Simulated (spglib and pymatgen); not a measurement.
The cell below is in an arbitrary setting: basis, origin, orientation and order of atoms are not standard.

```cif
data_Cs6I12La2
_chemical_formula_sum 'Cs6 I12 La2'
_space_group_name_H-M_alt 'P 1'
_space_group_IT_number 1
_cell_length_a 17.56019
_cell_length_b 10.72609
_cell_length_c 13.90364
_cell_angle_alpha 39.515
_cell_angle_beta 98.666
_cell_angle_gamma 127.649
loop_
_space_group_symop_operation_xyz
  'x, y, z'
loop_
_atom_site_label
_atom_site_type_symbol
_atom_site_fract_x
_atom_site_fract_y
_atom_site_fract_z
_atom_site_occupancy
Cs1 Cs 0.81253 0.61703 0.22691 1
Cs2 Cs 0.99209 0.11983 0.54735 1
Cs3 Cs 0.22415 0.17233 0.31529 1
Cs4 Cs 0.63577 0.72763 0.40367 1
Cs5 Cs 0.22415 0.67233 0.81529 1
Cs6 Cs 0.45621 0.22483 0.08323 1
I1 I 0.92563 0.38469 0.86607 1
I2 I 0.52267 0.95997 0.76451 1
I3 I 0.92563 0.88921 0.36155 1
I4 I 0.28581 0.34643 0.50137 1
I5 I 0.93770 0.52828 0.10174 1
I6 I 0.52267 0.45545 0.26903 1
I7 I 0.16249 0.99823 0.12921 1
I8 I 0.65300 0.31648 0.88644 1
I9 I 0.16249 0.50275 0.62469 1
I10 I 0.79530 0.02818 0.74414 1
I11 I 0.51060 0.81638 0.52884 1
I12 I 0.28581 0.84191 0.00589 1
La1 La 0.22415 0.17233 0.81529 1
La2 La 0.72415 0.17233 0.81529 1
```

Question: Reduce this cell to its standard setting and name the space group.

Answer: Tetragonal, point group 4/m, Pearson symbol tP20; the primitive cell holds 20 atoms. Sites, in one of the equivalent choices of origin:

Space group P4₂/m (No. 84); a = b = 10.726 Å, c = 8.847 Å, α = β = γ = 90.00°

| atom | site | symmetry | x | y | z |
|---|---|---|---|---|---|
| Cs | 2a | 2/m.. | 0.0000 | 0.0000 | 0.0000 |
| Cs | 4j | m.. | 0.4116 | 0.2321 | 0.0000 |
| La | 2c | 2/m.. | 0.0000 | 0.5000 | 0.0000 |
| I | 8k | 1 | 0.0617 | 0.2985 | 0.2523 |
| I | 4j | m.. | 0.2864 | 0.5712 | 0.0000 |

Structure: Materials Project mp-1188821, relaxed with DFT. Analysis: spglib and pymatgen, 0.01 Å.
